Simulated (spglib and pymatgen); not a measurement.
# Sc2Al3Ru in P6₃/mmc

Space group P6₃/mmc (No. 194); a = b = 5.2776 Å, c = 8.5397 Å, α = β = 90.00°, γ = 120.00°

| atom | site | symmetry | x | y | z |
|---|---|---|---|---|---|
| Sc | 4f | 3m. | 0.3333 | 0.6667 | 0.0551 |
| Al | 6h | mm2 | 0.3294 | 0.1647 | 0.2500 |
| Ru | 2a | -3m. | 0.0000 | 0.0000 | 0.0000 |

Task: How many optical modes are there at Γ, of which symmetry, and which show in IR and Raman spectra?

Result: Point group 6/mmm, 12 atoms in the primitive cell, 36 modes. Γ = 2A1g + A2g + 2B1g + 2E1g + 3E2g + 3A2u + B1u + 3B2u + 4E1u + 3E2u. Acoustic: A2u + E1u. IR active: 2A2u + 3E1u. Raman active: 2A1g + 2E1g + 3E2g. Silent: A2g + 2B1g + B1u + 3B2u + 3E2u. (Labels as in phonopy's character tables, standard setting.)

Structure: Materials Project mp-10911, relaxed with DFT. By spglib and pymatgen, symprec 0.01 Å.
